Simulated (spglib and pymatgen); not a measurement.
Consider the following.

```cif
data_Ce2Fe2Sb4
_chemical_formula_sum 'Ce2 Fe2 Sb4'
_space_group_name_H-M_alt 'P 1'
_space_group_IT_number 1
_cell_length_a 4.33860
_cell_length_b 4.33860
_cell_length_c 9.64556
_cell_angle_alpha 90.000
_cell_angle_beta 90.000
_cell_angle_gamma 90.000
loop_
_space_group_symop_operation_xyz
  'x, y, z'
loop_
_atom_site_label
_atom_site_type_symbol
_atom_site_fract_x
_atom_site_fract_y
_atom_site_fract_z
_atom_site_occupancy
Ce1 Ce 0.00000 0.50000 0.73423 1
Ce2 Ce 0.50000 0.00000 0.26577 1
Fe1 Fe 0.50000 0.50000 0.50000 1
Fe2 Fe 0.00000 0.00000 0.50000 1
Sb1 Sb 0.50000 0.50000 0.00000 1
Sb2 Sb 0.00000 0.00000 0.00000 1
Sb3 Sb 0.00000 0.50000 0.35848 1
Sb4 Sb 0.50000 0.00000 0.64152 1
```

Task: What is the symmetry of this crystal? Give space group, standard cell and sites.

Result: Tetragonal, point group 4/mmm, Pearson symbol tP8; the primitive cell holds 8 atoms. Sites, in one of the equivalent choices of origin:

Space group P4/nmm, origin choice 1 (No. 129); a = b = 4.339 Å, c = 9.646 Å, α = β = γ = 90.00°

| atom | site | symmetry | x | y | z |
|---|---|---|---|---|---|
| Ce | 2c | 4mm | 0.5000 | 0.0000 | 0.2658 |
| Fe | 2b | -4m2 | 0.5000 | 0.5000 | 0.5000 |
| Sb | 2a | -4m2 | 0.0000 | 0.0000 | 0.0000 |
| Sb | 2c | 4mm | 0.0000 | 0.5000 | 0.3585 |

The structure is the DFT-relaxed one (GGA, GGA+U or r2SCAN) of Materials Project entry mp-1079507. Worked out with spglib and pymatgen to 0.01 Å.
